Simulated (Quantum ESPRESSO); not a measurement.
```xyz
8
Lattice="6.5143 0.0000 0.0000 0.0000 6.5143 0.0000 0.0000 0.0000 6.5143" Properties=species:S:1:pos:R:3 pbc="T T T"
Cd     0.0563     0.0563    -0.0563
Se     1.6286     1.6286     4.8857
Cd     0.0563     3.2009     3.3135
Te     1.6286     4.8857     1.6286
Cd     3.2009     0.0563     3.3135
Te     4.8857     1.6286     1.6286
Cd     3.2009     3.2009    -0.0563
Te     4.8857     4.8857     4.8857
```
The cell was made here from a computed Materials Project entry: one of 4 Te replaced by Se, cell and atoms relaxed (PBE without dispersion, pw.x of a modified build of Quantum ESPRESSO, symmetry kept). The parent is CdTe in F-43m. The swapped cell is a model, not a known phase. Stability against distortions was not tested.

A lattice sum over point charges, one formal value an element (Cd +2, Te -2, Se -2), with no Sternheimer factor, costs far less than a self-consistent run. Taken along the main axis of each site's self-consistent tensor, it gives:

```tsv
site	V along that axis, point charges (a.u.)
Te (atoms 4, 6, 8)	-0.006
```

How do the values of a PBE PAW density (pw.x of Quantum ESPRESSO, JTH datasets) with the all-electron reconstruction of Petrilli and co-workers compare?


| site | Vzz, PAW (a.u.) | PAW over point charges |
|---|---|---|
| Te | -0.588 | 110 |
  Cores are frozen. Te had no test against all-electron runs. Spin–orbit coupling is left out, a limit on Te.
